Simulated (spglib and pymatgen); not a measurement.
# La$_{3}$SbI$_{3}$: a form to analyse

Space group I4₁32 (No. 214); a = b = c = 12.9500 Å, α = β = γ = 90.00°

```tsv
atom	site	symmetry	x	y	z
La	24g	..2	0.1153	0.3653	0.1250
Sb	8a	.32	0.1250	0.1250	0.1250
I	24h	..2	0.1174	0.1326	0.6250
```

Compute the powder pattern for Cu Kα radiation (λ = 1.54184 Å).

Simulated powder pattern, Cu Kα, λ = 1.54184 Å (kinematic, ideal powder, no thermal factors, no anomalous dispersion; the 30 strongest lines at most, above 1 %, up to 2θ = 90°):

```
2θ (°)  d (Å)  I/Imax (%)                hkl
------  -----  ----------  -----------------
9.66    9.157          13              (110)
16.77   5.287         2.6              (211)
21.70   4.095         3.4              (310)
23.80   3.738         2.5              (222)
25.74   3.461          11              (321)
27.55   3.237         100              (400)
29.26   3.052         2.5        (411)+(330)
32.43   2.761         7.2              (332)
35.34   2.540         3.4        (431)+(510)
39.36   2.289          74              (440)
40.62   2.221         1.3        (530)+(433)
45.39   1.998         1.5              (541)
46.52   1.952         1.3              (622)
47.63   1.909         1.6              (631)
48.72   1.869          26              (444)
49.79   1.831         1.6        (543)+(550)
51.88   1.762         6.1        (721)+(633)
55.91   1.645         5.4        (732)+(651)
56.88   1.619          12              (800)
63.44   1.466         1.1              (752)
64.34   1.448          32              (840)
67.02   1.396         2.2        (761)+(921)
70.50   1.336         2.3        (763)+(932)
71.36   1.322          23              (844)
73.92   1.282         1.7     (772)+(10 1 1)
77.27   1.235         1.6        (952)+(765)
83.86   1.154         2.0  (11 2 1)+(10 5 1)
84.68   1.145         7.0              (880)
87.12   1.119         3.5     (11 3 2)+(776)
```

Structure: Materials Project mp-29998, relaxed with DFT. (spglib and pymatgen; tolerance 0.01 Å.)
